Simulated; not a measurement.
# W(110) / 1 layer Ta(110) / W(110): resistance against film thickness, part 2 of 3

Aim: what a thin film of another metal adds to the resistance, first W(110) / 1 layer Ta(110) / W(110).

unnamed code; plane-wave DFT, PBE, PAW files; ballistic transport by layer matching (Landauer), zero bias; PAW set soft_1.

So far. Step 2 (With 1 layer): The lead's potential steps by 3.8 meV from period to period, small in itself. The program estimates the junction's conductance to 8.5 % from the k-mesh, 0 % from the leads' distance from neutral and 1 % from their steps. Step 3 (With 2 layers, film layers 2): The conductance of the junction is 4.6e14 S/m², 16 % under the 5.5e14 S/m² of the last finished run, no more than the error estimates, leads' steps apart, of 8.5 and 10 % together.

## Step 4: With 3 layers, k-mesh 14×14×1, film layers 3

The stack now holds 3 film layers; the k-mesh follows the cell, and the energies span -0.27 to 0.27 eV.

System of this step: W(110) / 3 layers Ta(110) / W(110). The cell holds 12 atoms: 9 W and 3 Ta. Its edges and angles: a = 2.741 Å, b = 2.741 Å, c = 27.770 Å, α = 90.0°, β = 90.0°, γ = 109.5°. It derives from W and Ta. Regions: lead, 9 atoms (9 W); films, 3 atoms (3 Ta). The structure is stacked along c, and the current runs across the ab planes.

Input file input.yaml:

```yaml
crystal:
  lattice:
    - [1.5824, -2.2378515411, 0.0]
    - [1.5824, 2.2378515411, 0.0]
    - [0.0, 0.0, 27.7696331579]
  atoms:
    - { symbol: W, position: [0.0, 0.0, 0.0402931419] }
    - { symbol: W, position: [0.5, 0.5, 0.1208794258] }
    - { symbol: W, position: [0.0, 0.0, 0.2014657097] }
    - { symbol: W, position: [0.5, 0.5, 0.2820519936] }
    - { symbol: Ta, position: [0.0, 0.0, 0.3681323764] }
    - { symbol: Ta, position: [0.5, 0.5, 0.4597068581] }
    - { symbol: Ta, position: [0.0, 0.0, 0.5512813397] }
    - { symbol: W, position: [0.5, 0.5, 0.6373617225] }
    - { symbol: W, position: [0.0, 0.0, 0.7179480064] }
    - { symbol: W, position: [0.5, 0.5, 0.7985342903] }
    - { symbol: W, position: [0.0, 0.0, 0.8791205742] }
    - { symbol: W, position: [0.5, 0.5, 0.9597068581] }
kpoints:
  mp_grid: { grid: [14, 14, 1] }
hamiltonian:
  xc: pbe
  pseudopotentials: { kind: paw, paw: { folder: soft_1 } }
scf:
  occupations: { method: fermi_dirac, width: 0.1 }
output:
  transmission:
    leads: [[0, 1]]
    kmesh: [28, 28]
    e_range: [-0.27, 0.27]
    de: 0.036
  write_potential: true
  write_density: true
  volumetric_format: npy
```

Run with:

```
$ dft run input.yaml --threads 4 --pin off --max-ram 15360MiB --backend cpu --events-out ev --progress --plain --runs-dir out
```

Numbers of over 12 decimals in the logs are rounded to 6 here.

Log:

```text
[...]
Crystal: 12 atoms, lattice volume = 196.674 Å³
Basis set: ecut = 420 eV, 3907 PW (Γ)
Bands: 99, of which v1, the nominal top of the filled ones, is band 83 counted from 1 (82 counted from 0)
Symmetry: 8 space group operations
[...]
k-points: 57 of 196
[...]
--- Transmission ---
  basis      : 63 plane waves across, 40 finite elements along
  points     : 211, standing for a mesh of 28 x 28
[...]
filled         : 9.5 meV under the level at which it is neutral
    channels       : 8.367347e-1 a spin
[...]
slowest decay  : 0.0137 /Å at (-0.4643, 0.2143)
  junction   : crystal 0 to crystal 0, -0.70 to 24.83 Å
    transmission   : 4.003009e-1 a spin
[...]
resistance     : 1.2238e-3 Ω µm² beyond half of each lead's own
[key lines of the parts left out:]
SCF converged after 14 iterations
Free energy (F): -123273.060768 eV
Fermi energy:    21.303160 eV
```

Elapsed: 1.8 min, on 4 threads of Arm Neoverse V1, shared host; peak memory 1.2 GiB; 6.7 min of CPU time.

This step gave:

| Property | Result |
| --- | --- |
| free energy | -123273.0608 eV |
| energy at zero smearing | -123272.9475 eV |
| Fermi energy | 21.30 eV |
| step of the lead's potential | 6.5 meV |
| ballistic conductance of the lead | 9.10e14 S/m² |
| estimated errors of the lead's conductance | 0, 8.4, 0.9 % (band edges, k-mesh, distance from neutral) |
| lead conductance per cell | 0.8314 G₀ |
| conductance of the junction | 4.30e14 S/m² |
| junction conductance per cell | 0.3934 G₀ |
| estimated errors of the junction's conductance | 0.1, 0, 11.1, 2.8, 0.5 % (energy step, band edges, k-mesh, leads' steps, distance from neutral) |
| area resistance that the stack adds (contact term taken off, spin by spin) | 1.224 fΩ m² |

Per spin. Transmission, zone mean against energy, zero at the Fermi level:

| energy (eV) | transmission, zone mean |
| --- | --- |
| -0.270 | 0.391 |
| -0.234 | 0.373 |
| -0.198 | 0.366 |
| -0.162 | 0.364 |
| -0.126 | 0.376 |
| -0.090 | 0.380 |
| -0.054 | 0.378 |
| -0.018 | 0.388 |
| 0.018 | 0.400 |
| 0.054 | 0.406 |
| 0.090 | 0.412 |
| 0.126 | 0.406 |
| 0.162 | 0.397 |
| 0.198 | 0.387 |
| 0.234 | 0.375 |
| 0.270 | 0.371 |

The conductance of the junction is 4.3e14 S/m², 5.8 % under the 4.6e14 S/m² of the last finished run, within the error estimates, leads' steps apart, of 10 and 11 %.

## Step 5: With 4 layers, k-mesh 14×14×1, film layers 4

The stack now holds 4 film layers; the k-mesh follows the cell, and the energies span -0.27 to 0.27 eV.

System of this step: W(110) / 4 layers Ta(110) / W(110). The cell holds 12 atoms: 8 W and 4 Ta. Its edges and angles: a = 2.741 Å, b = 2.741 Å, c = 28.075 Å, α = 90.0°, β = 90.0°, γ = 109.5°. It derives from W and Ta. Regions: lead, 8 atoms (8 W); films, 4 atoms (4 Ta). The structure is stacked along c, and the current runs across the ab planes.

input.yaml, the sections that differ from step 4:

```yaml
crystal:
  lattice:
    - [1.5824, -2.2378515411, 0.0]
    - [1.5824, 2.2378515411, 0.0]
    - [0.0, 0.0, 28.0747713794]
  atoms:
    - { symbol: W, position: [0.0, 0.0, 0.0398552051] }
    - { symbol: W, position: [0.5, 0.5, 0.1195656152] }
    - { symbol: W, position: [0.0, 0.0, 0.1992760253] }
    - { symbol: W, position: [0.5, 0.5, 0.2789864355] }
    - { symbol: Ta, position: [0.0, 0.0, 0.3641312304] }
    - { symbol: Ta, position: [0.5, 0.5, 0.4547104101] }
    - { symbol: Ta, position: [0.0, 0.0, 0.5452895899] }
    - { symbol: Ta, position: [0.5, 0.5, 0.6358687696] }
    - { symbol: W, position: [0.0, 0.0, 0.7210135645] }
    - { symbol: W, position: [0.5, 0.5, 0.8007239747] }
    - { symbol: W, position: [0.0, 0.0, 0.8804343848] }
    - { symbol: W, position: [0.5, 0.5, 0.9601447949] }
# kpoints, hamiltonian, scf, output: as in step 4
```

Log:

```text
[...]
Crystal: 12 atoms, lattice volume = 198.835 Å³
Basis set: ecut = 420 eV, 3943 PW (Γ)
Bands: 99, of which v1, the nominal top of the filled ones, is band 82 counted from 1 (81 counted from 0)
Symmetry: 8 space group operations
[...]
k-points: 57 of 196
[...]
--- Transmission ---
  basis      : 63 plane waves across, 42 finite elements along
  points     : 211, standing for a mesh of 28 x 28
[...]
filled         : 8.9 meV under the level at which it is neutral
    channels       : 8.367347e-1 a spin
[...]
slowest decay  : 0.0123 /Å at (-0.4643, 0.2143)
  junction   : crystal 0 to crystal 0, 0.70 to 26.53 Å
    transmission   : 3.765664e-1 a spin
[...]
resistance     : 1.2963e-3 Ω µm² beyond half of each lead's own
[key lines of the parts left out:]
SCF converged after 12 iterations
Free energy (F): -122820.305015 eV
Fermi energy:    20.961072 eV
```

The job ended after 2 min (4 threads; peak memory 1.2 GiB).

Numbers from this step:

- free energy: -122820.3050 eV
- energy at zero smearing: -122820.1790 eV
- Fermi energy: 20.96 eV
- step of the lead's potential: 24.6 meV
- estimated errors of the lead's conductance: 0, 8.4, 0.8 % (band edges, k-mesh, distance from neutral)
- lead conductance per cell: 0.8319 G₀
- conductance of the junction: 4.18e14 S/m²
- junction conductance per cell: 0.3817 G₀
- estimated errors of the junction's conductance: 0.2, 0.3, 10.4, 13.7, 0.1 % (energy step, band edges, k-mesh, leads' steps, distance from neutral)
- area resistance that the stack adds (contact term taken off, spin by spin): 1.296 fΩ m²

Per spin. Transmission, zone mean against energy, zero at the Fermi level:

| energy (eV) | transmission, zone mean |
| --- | --- |
| -0.270 | 0.359 |
| -0.234 | 0.356 |
| -0.198 | 0.362 |
| -0.162 | 0.364 |
| -0.126 | 0.374 |
| -0.090 | 0.389 |
| -0.054 | 0.387 |
| -0.018 | 0.382 |
| 0.018 | 0.377 |
| 0.054 | 0.381 |
| 0.090 | 0.376 |
| 0.126 | 0.378 |
| 0.162 | 0.388 |
| 0.198 | 0.363 |
| 0.234 | 0.370 |
| 0.270 | 0.373 |

The conductance of the junction is 4.2e14 S/m², 3.0 % under the 4.3e14 S/m² of the last finished run, within the error estimates, leads' steps apart, of 11 and 10 %. The estimate from the leads' steps, 14 %, is larger still.

## Step 6: With 5 layers, k-mesh 14×14×1, film layers 5

The stack now holds 5 film layers; the k-mesh follows the cell, and the energies span -0.27 to 0.27 eV.

System of this step: W(110) / 5 layers Ta(110) / W(110). The cell holds 14 atoms: 9 W and 5 Ta. Its edges and angles: a = 2.741 Å, b = 2.741 Å, c = 32.856 Å, α = 90.0°, β = 90.0°, γ = 109.5°. It derives from W and Ta. Regions: lead, 9 atoms (9 W); films, 5 atoms (5 Ta). The structure is stacked along c, and the current runs across the ab planes.

input.yaml, the sections that differ from step 5:

```yaml
crystal:
  lattice:
    - [1.5824, -2.2378515411, 0.0]
    - [1.5824, 2.2378515411, 0.0]
    - [0.0, 0.0, 32.8556126832]
  atoms:
    - { symbol: W, position: [0.0, 0.0, 0.0340558486] }
    - { symbol: W, position: [0.5, 0.5, 0.1021675457] }
    - { symbol: W, position: [0.0, 0.0, 0.1702792429] }
    - { symbol: W, position: [0.5, 0.5, 0.2383909401] }
    - { symbol: Ta, position: [0.0, 0.0, 0.3111462612] }
    - { symbol: Ta, position: [0.5, 0.5, 0.3885452063] }
    - { symbol: Ta, position: [0.0, 0.0, 0.4659441514] }
    - { symbol: Ta, position: [0.5, 0.5, 0.5433430965] }
    - { symbol: Ta, position: [0.0, 0.0, 0.6207420416] }
    - { symbol: W, position: [0.5, 0.5, 0.6934973628] }
    - { symbol: W, position: [0.0, 0.0, 0.7616090599] }
    - { symbol: W, position: [0.5, 0.5, 0.8297207571] }
    - { symbol: W, position: [0.0, 0.0, 0.8978324543] }
    - { symbol: W, position: [0.5, 0.5, 0.9659441514] }
# kpoints, hamiltonian, scf, output: as in step 5
```

Log:

```text
[...]
Crystal: 14 atoms, lattice volume = 232.695 Å³
Basis set: ecut = 420 eV, 4615 PW (Γ)
Bands: 115, of which v1, the nominal top of the filled ones, is band 96 counted from 1 (95 counted from 0)
Symmetry: 8 space group operations
[...]
k-points: 57 of 196
[...]
--- Transmission ---
  basis      : 63 plane waves across, 50 finite elements along
  points     : 211, standing for a mesh of 28 x 28
[...]
filled         : 2.6 meV under the level at which it is neutral
    channels       : 8.520408e-1 a spin
[...]
slowest decay  : 0.0136 /Å at (0.4643, 0.2143)
  junction   : crystal 0 to crystal 0, -0.70 to 29.92 Å
    transmission   : 4.023501e-1 a spin
[...]
resistance     : 1.2426e-3 Ω µm² beyond half of each lead's own
[key lines of the parts left out:]
SCF converged after 11 iterations
Free energy (F): -143139.388547 eV
Fermi energy:    20.876594 eV
```

Wall time 2.5 min (4 threads); peak memory 1.5 GiB.

This step gave:

```
free energy                                                                : -143139.3885 eV
energy at zero smearing                                                    : -143139.2295 eV
Fermi energy                                                               : 20.88 eV
step of the lead's potential                                               : 7.4 meV
ballistic conductance of the lead                                          : 9.15e14 S/m²
estimated errors of the lead's conductance                                 : 0, 8.4, 0.2 % (band edges, k-mesh, distance from neutral)
lead conductance per cell                                                  : 0.8367 G₀
conductance of the junction                                                : 4.28e14 S/m²
junction conductance per cell                                              : 0.3915 G₀
estimated errors of the junction's conductance                             : 0.1, 0.1, 11.7, 5, 0.1 % (energy step, band edges, k-mesh, leads' steps, distance from neutral)
area resistance that the stack adds (contact term taken off, spin by spin) : 1.243 fΩ m²
```

Per spin. The transmission, zone mean by energy, zero at the Fermi level:

| energy (eV) | transmission, zone mean |
| --- | --- |
| -0.270 | 0.371 |
| -0.234 | 0.349 |
| -0.198 | 0.338 |
| -0.162 | 0.346 |
| -0.126 | 0.360 |
| -0.090 | 0.369 |
| -0.054 | 0.380 |
| -0.018 | 0.387 |
| 0.018 | 0.402 |
| 0.054 | 0.396 |
| 0.090 | 0.395 |
| 0.126 | 0.380 |
| 0.162 | 0.380 |
| 0.198 | 0.359 |
| 0.234 | 0.360 |
| 0.270 | 0.353 |

The conductance of the junction is 4.3e14 S/m², 2.6 % over the 4.2e14 S/m² of the last finished run, within the error estimates, leads' steps apart, of 10 and 12 %.

## Step 7: With 6 layers, k-mesh 14×14×1, film layers 6

The stack now holds 6 film layers; the k-mesh follows the cell, and the energies span -0.27 to 0.27 eV.

System of this step: W(110) / 6 layers Ta(110) / W(110). The cell holds 14 atoms: 8 W and 6 Ta. Cell: a = 2.741 Å, b = 2.741 Å, c = 33.161 Å, α = 90.0°, β = 90.0°, γ = 109.5°. It derives from W and Ta. Regions: lead, 8 atoms (8 W); films, 6 atoms (6 Ta). The structure is stacked along c, and the current runs across the ab planes.

input.yaml, the sections that differ from step 6:

```yaml
crystal:
  lattice:
    - [1.5824, -2.2378515411, 0.0]
    - [1.5824, 2.2378515411, 0.0]
    - [0.0, 0.0, 33.1607509048]
  atoms:
    - { symbol: W, position: [0.0, 0.0, 0.0337424739] }
    - { symbol: W, position: [0.5, 0.5, 0.1012274216] }
    - { symbol: W, position: [0.0, 0.0, 0.1687123693] }
    - { symbol: W, position: [0.5, 0.5, 0.236197317] }
    - { symbol: Ta, position: [0.0, 0.0, 0.3082831591] }
    - { symbol: Ta, position: [0.5, 0.5, 0.3849698954] }
    - { symbol: Ta, position: [0.0, 0.0, 0.4616566318] }
    - { symbol: Ta, position: [0.5, 0.5, 0.5383433682] }
    - { symbol: Ta, position: [0.0, 0.0, 0.6150301046] }
    - { symbol: Ta, position: [0.5, 0.5, 0.6917168409] }
    - { symbol: W, position: [0.0, 0.0, 0.763802683] }
    - { symbol: W, position: [0.5, 0.5, 0.8312876307] }
    - { symbol: W, position: [0.0, 0.0, 0.8987725784] }
    - { symbol: W, position: [0.5, 0.5, 0.9662575261] }
# kpoints, hamiltonian, scf, output: as in step 6
```

Log:

```text
[...]
Crystal: 14 atoms, lattice volume = 234.856 Å³
Basis set: ecut = 420 eV, 4657 PW (Γ)
Bands: 114, of which v1, the nominal top of the filled ones, is band 95 counted from 1 (94 counted from 0)
Symmetry: 8 space group operations
[...]
k-points: 57 of 196
[...]
--- Transmission ---
  basis      : 63 plane waves across, 47 finite elements along
  points     : 211, standing for a mesh of 28 x 28
[...]
filled         : 0.7 meV under the level at which it is neutral
    channels       : 8.520408e-1 a spin
[...]
slowest decay  : 0.0092 /Å at (0.4643, 0.2143)
  junction   : crystal 0 to crystal 0, 0.70 to 31.62 Å
    transmission   : 3.833581e-1 a spin
[...]
resistance     : 1.2968e-3 Ω µm² beyond half of each lead's own
[key lines of the parts left out:]
SCF converged after 11 iterations
Free energy (F): -142686.630707 eV
Fermi energy:    20.593216 eV
```

Elapsed: 2.5 min, on 4 threads; peak memory 1.5 GiB; 9.3 min of CPU time.

Numbers from this step:

- free energy: -142686.6307 eV
- energy at zero smearing: -142686.4570 eV
- Fermi energy: 20.59 eV
- step of the lead's potential: 24.8 meV
- ballistic conductance of the lead: 9.17e14 S/m²
- estimated errors of the lead's conductance: 0, 8.4, 0.1 % (band edges, k-mesh, distance from neutral)
- lead conductance per cell: 0.8383 G₀
- conductance of the junction: 4.19e14 S/m²
- junction conductance per cell: 0.3829 G₀
- estimated errors of the junction's conductance: 0.3, 0.6, 13.8, 18.2, 0 % (energy step, band edges, k-mesh, leads' steps, distance from neutral)
- area resistance that the stack adds (contact term taken off, spin by spin): 1.297 fΩ m²

Per spin. Table of transmission, zone mean by energy, zero at the Fermi level:

| energy (eV) | transmission, zone mean |
| --- | --- |
| -0.270 | 0.349 |
| -0.234 | 0.345 |
| -0.198 | 0.349 |
| -0.162 | 0.345 |
| -0.126 | 0.366 |
| -0.090 | 0.362 |
| -0.054 | 0.380 |
| -0.018 | 0.379 |
| 0.018 | 0.383 |
| 0.054 | 0.386 |
| 0.090 | 0.387 |
| 0.126 | 0.399 |
| 0.162 | 0.396 |
| 0.198 | 0.370 |
| 0.234 | 0.356 |
| 0.270 | 0.358 |

The conductance of the junction is 4.2e14 S/m², 2.2 % under the 4.3e14 S/m² of the last finished run, within the error estimates, leads' steps apart, of 12 and 14 %. The estimate from the leads' steps, 18 %, is larger still.

## Step 8: With 7 layers, k-mesh 14×14×1, film layers 7

The stack now holds 7 film layers; the k-mesh follows the cell, and the energies span -0.27 to 0.27 eV.

System of this step: W(110) / 7 layers Ta(110) / W(110). The cell holds 16 atoms: 9 W and 7 Ta. Cell: a = 2.741 Å, b = 2.741 Å, c = 37.942 Å, α = 90.0°, β = 90.0°, γ = 109.5°. It derives from W and Ta. Regions: lead, 9 atoms (9 W); films, 7 atoms (7 Ta). The structure is stacked along c, and the current runs across the ab planes.

input.yaml, the sections that differ from step 7:

```yaml
crystal:
  lattice:
    - [1.5824, -2.2378515411, 0.0]
    - [1.5824, 2.2378515411, 0.0]
    - [0.0, 0.0, 37.9415922085]
  atoms:
    - { symbol: W, position: [0.0, 0.0, 0.0294907437] }
    - { symbol: W, position: [0.5, 0.5, 0.088472231] }
    - { symbol: W, position: [0.0, 0.0, 0.1474537184] }
    - { symbol: W, position: [0.5, 0.5, 0.2064352057] }
    - { symbol: Ta, position: [0.0, 0.0, 0.2694378504] }
    - { symbol: Ta, position: [0.5, 0.5, 0.3364616524] }
    - { symbol: Ta, position: [0.0, 0.0, 0.4034854544] }
    - { symbol: Ta, position: [0.5, 0.5, 0.4705092563] }
    - { symbol: Ta, position: [0.0, 0.0, 0.5375330583] }
    - { symbol: Ta, position: [0.5, 0.5, 0.6045568603] }
    - { symbol: Ta, position: [0.0, 0.0, 0.6715806622] }
    - { symbol: W, position: [0.5, 0.5, 0.7345833069] }
    - { symbol: W, position: [0.0, 0.0, 0.7935647943] }
    - { symbol: W, position: [0.5, 0.5, 0.8525462816] }
    - { symbol: W, position: [0.0, 0.0, 0.911527769] }
    - { symbol: W, position: [0.5, 0.5, 0.9705092563] }
# kpoints, hamiltonian, scf, output: as in step 7
```

Log:

```text
[...]
Crystal: 16 atoms, lattice volume = 268.716 Å³
Basis set: ecut = 420 eV, 5317 PW (Γ)
Bands: 131, of which v1, the nominal top of the filled ones, is band 109 counted from 1 (108 counted from 0)
Symmetry: 8 space group operations
[...]
k-points: 57 of 196
[...]
--- Transmission ---
  basis      : 63 plane waves across, 61 finite elements along
  points     : 211, standing for a mesh of 28 x 28
[...]
filled         : 0.2 meV under the level at which it is neutral
    channels       : 8.520408e-1 a spin
[...]
slowest decay  : 0.0074 /Å at (0.4643, 0.2143)
  junction   : crystal 0 to crystal 0, -0.70 to 35.01 Å
    transmission   : 3.819537e-1 a spin
[...]
resistance     : 1.3190e-3 Ω µm² beyond half of each lead's own
[key lines of the parts left out:]
SCF converged after 11 iterations
Free energy (F): -163005.723311 eV
Fermi energy:    20.566190 eV
```

It took 3 min on 4 threads; peak memory 1.8 GiB.

This step gave:

* free energy: -163005.7233 eV
* energy at zero smearing: -163005.5224 eV
* Fermi energy: 20.57 eV
* step of the lead's potential: 6.9 meV
* estimated errors of the lead's conductance: 0, 8.4, 0 % (band edges, k-mesh, distance from neutral)
* lead conductance per cell: 0.8386 G₀
* conductance of the junction: 4.15e14 S/m²
* junction conductance per cell: 0.3794 G₀
* estimated errors of the junction's conductance: 0.2, 0, 11.3, 5.6, 0 % (energy step, band edges, k-mesh, leads' steps, distance from neutral)
* area resistance that the stack adds (contact term taken off, spin by spin): 1.319 fΩ m²

Per spin. The transmission, zone mean by energy, zero at the Fermi level:

| energy (eV) | transmission, zone mean |
| --- | --- |
| -0.270 | 0.322 |
| -0.234 | 0.337 |
| -0.198 | 0.335 |
| -0.162 | 0.346 |
| -0.126 | 0.369 |
| -0.090 | 0.368 |
| -0.054 | 0.370 |
| -0.018 | 0.385 |
| 0.018 | 0.382 |
| 0.054 | 0.369 |
| 0.090 | 0.368 |
| 0.126 | 0.378 |
| 0.162 | 0.373 |
| 0.198 | 0.355 |
| 0.234 | 0.371 |
| 0.270 | 0.347 |

The conductance of the junction is 4.2e14 S/m², 0.90 % under the 4.2e14 S/m² of the last finished run, within the error estimates, leads' steps apart, of 14 and 11 %.

(Continued in part 3 of 3.)

[Logs are printed without paths, hosts, clocks, repeated set-up lines and the standing remarks that a program may print on its own settings, such as how far it seeks lower states.]

[Hosts, paths, dates, database ids (printed as entryN), source tags and the programs' standing remarks are cut or masked in the printed files.]
